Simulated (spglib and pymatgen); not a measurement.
**PrNiAs: a form to analyse**

Space group P-6m2 (No. 187); a = b = 4.112 Å, c = 4.108 Å, α = β = 90.00°, γ = 120.00°

| atom | site | symmetry | x | y | z |
|---|---|---|---|---|---|
| Pr | 1f | -6m2 | 0.6667 | 0.3333 | 0.5000 |
| Ni | 1c | -6m2 | 0.3333 | 0.6667 | 0.0000 |
| As | 1a | -6m2 | 0.0000 | 0.0000 | 0.0000 |

Problem. Which reflections appear in the electron diffraction pattern down [101]?

Solution. one of each Friedel pair, out to 0.89 1/Å (kinematic intensities, thin crystal, no double diffraction; above 0.5 % of the strongest):

```
hkl      g (1/Å)  d (Å)  I (%)
-------  -------  -----  -----
010        0.281  3.561     14
1 0 -1     0.372  2.691    100
1 -1 -1    0.372  2.691    100
020        0.562  1.781    4.1
2 -1 -2    0.688  1.453     58
2 0 -2     0.743  1.345    2.2
2 -2 -2    0.743  1.345    2.2
1 2 -1     0.782  1.279     24
1 -3 -1    0.782  1.279     24
030        0.842  1.187     37
2 1 -2     0.888  1.126    1.4
2 -3 -2    0.888  1.126    1.4
```

Structure: Materials Project mp-1206687, relaxed with DFT. Worked out with spglib and pymatgen to 0.01 Å.
